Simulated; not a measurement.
Dissociation curve of NaH, singlet.

Computed with: RKS-PBE = restricted PBE/cc-pVDZ; UKS-PBE = unrestricted PBE/cc-pVDZ; RKS-B3LYP = restricted B3LYP/cc-pVDZ; FCI = full CI/cc-pVDZ, frozen core.

Energies relative to the lowest point of each curve near equilibrium, in mEh; the last columns give the error against full CI:

```
R / Å  RKS-PBE  UKS-PBE  RKS-B3LYP   FCI  RKS-PBE − FCI  UKS-PBE − FCI  RKS-B3LYP − FCI
-----  -------  -------  ---------  ----  -------------  -------------  ---------------
1.42      33.4     33.4       32.9  38.3           -4.9           -4.9             -5.4
1.51      19.6     19.6       19.0  22.9           -3.3           -3.3             -3.9
1.64       7.4      7.4        6.9   9.1           -1.7           -1.7             -2.2
1.68       5.1      5.1        4.6   6.4           -1.3           -1.3             -1.8
1.77       1.6      1.6        1.3   2.3           -0.7           -0.7             -1.0
1.83       0.4      0.4        0.3   0.8           -0.3           -0.3             -0.5
1.89       0.0      0.0        0.0   0.1           -0.1           -0.1             -0.1
1.94       0.1      0.1        0.2   0.0            0.1            0.1              0.2
2.00       0.7      0.7        1.0   0.4            0.3            0.3              0.6
2.08       2.1      2.1        2.7   1.7            0.5            0.5              1.0
2.20       5.3      5.3        6.3   4.6            0.7            0.7              1.6
2.39      12.0     12.0       13.6  11.0            1.0            1.0              2.5
2.58      19.6     19.6       21.8  18.4            1.3            1.3              3.4
2.86      31.1     31.1       34.2  29.3            1.8            1.8              4.9
3.09      40.0     39.4       43.9  37.5            2.5            1.9              6.4
3.48      53.3     50.0       58.5  48.5            4.7            1.4              9.9
3.78      61.8     55.6       68.0  54.3            7.5            1.3             13.7
4.14      70.2     60.3       77.5  58.4           11.8            1.8             19.1
4.63      79.0     64.1       87.6  61.1           17.9            3.1             26.6
5.17      85.7     66.0       95.8  62.1           23.6            3.9             33.6
5.63      89.7     66.2      100.8  62.5           27.3            3.7             38.3
6.59      94.8     66.3      107.6  62.7           32.1            3.6             44.9
7.67      98.5     66.3      112.8  62.7           35.8            3.6             50.1
```

RKS-PBE is furthest from FCI at 7.67 (35.8 mEh, above); its mean absolute error over the points is 7.9 mEh.

UKS-PBE is furthest from FCI at 1.42 (-4.9 mEh, below); its mean absolute error over the points is 1.8 mEh.

RKS-B3LYP is furthest from FCI at 7.67 (50.1 mEh, above); its mean absolute error over the points is 11.8 mEh.

The restricted form behind RKS-PBE, RKS-B3LYP keeps the bonding electrons paired and can't separate into open-shell fragments. The unrestricted determinant behind UKS-PBE is spin-contaminated at 3.09 to 7.67 Å (<S²> up to 1.0, against 0.00 for a pure singlet).
